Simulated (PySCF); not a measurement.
Gas-phase reaction: 2 H2O ⇌ O2 + 2 H2

Computed with PySCF (xtb for GFN2) and rigid-rotor harmonic-oscillator thermochemistry at 1 bar. The comparison is the NASA 1993 polynomial table, which mixes measured and estimated data. † marks an energy on the PBE0/def2-TZVP geometry and frequencies; other levels use their own. CCSD(T) freezes the core. Open shells (unrestricted): O2 (multiplicity 3); the rest are closed-shell singlets. GFN2 has no spin-polarisation term. CCSD(T) isn't extrapolated to the basis-set limit; its ΔH°(298 K) is 415.4 kJ in def2-SVP and 468.3 kJ in def2-TZVPP. The harmonic model lacks anharmonicity and excited electronic states, which grow with temperature; levels with a mode under 35 cm⁻¹ are left out.

log10 K (1 bar standard state):

| T (K) | table | BLYP/def2-TZVP† | CCSD(T)/def2-TZVPP† | GFN2-xTB |
|---|---|---|---|---|
| 600 | -37.3 | -29.3 | -35.9 | -53.3 |
| 800 | -26.6 | -20.6 | -25.6 | -38.6 |
| 1000 | -20.1 | -15.4 | -19.3 | -29.7 |
| 2000 | -7.1 | -4.7 | -6.7 | -11.9 |
| 2500 | -4.5 | -2.6 | -4.2 | -8.3 |
Ten kJ in ΔG° is worth 0.87 decades in K at 600 K and 0.21 at 2500 K.
